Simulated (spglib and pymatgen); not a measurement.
Space group I4/mmm (No. 139); a = b = 4.4512 Å, c = 10.3643 Å, α = β = γ = 90.00°

```json
[
 {"atom": "La", "site": "2a", "symmetry": "4/mmm", "x": "0.0000", "y": "0.0000", "z": "0.0000"},
 {"atom": "Ni", "site": "4d", "symmetry": "-4m2", "x": "0.0000", "y": "0.5000", "z": "0.2500"},
 {"atom": "Sn", "site": "4e", "symmetry": "4mm", "x": "0.0000", "y": "0.0000", "z": "0.3597"}
]
```

### Question
Generate every atomic position in the conventional cell.

### Answer
10 atoms, in fractional coordinates:

| atom | x | y | z |
|---|---|---|---|
| La | 0.0000 | 0.0000 | 0.0000 |
| La | 0.5000 | 0.5000 | 0.5000 |
| Ni | 0.0000 | 0.5000 | 0.2500 |
| Ni | 0.0000 | 0.5000 | 0.7500 |
| Ni | 0.5000 | 0.0000 | 0.2500 |
| Ni | 0.5000 | 0.0000 | 0.7500 |
| Sn | 0.0000 | 0.0000 | 0.3597 |
| Sn | 0.0000 | 0.0000 | 0.6403 |
| Sn | 0.5000 | 0.5000 | 0.1403 |
| Sn | 0.5000 | 0.5000 | 0.8597 |

Structure: Materials Project mp-21080, relaxed with DFT. (spglib and pymatgen; tolerance 0.01 Å.)
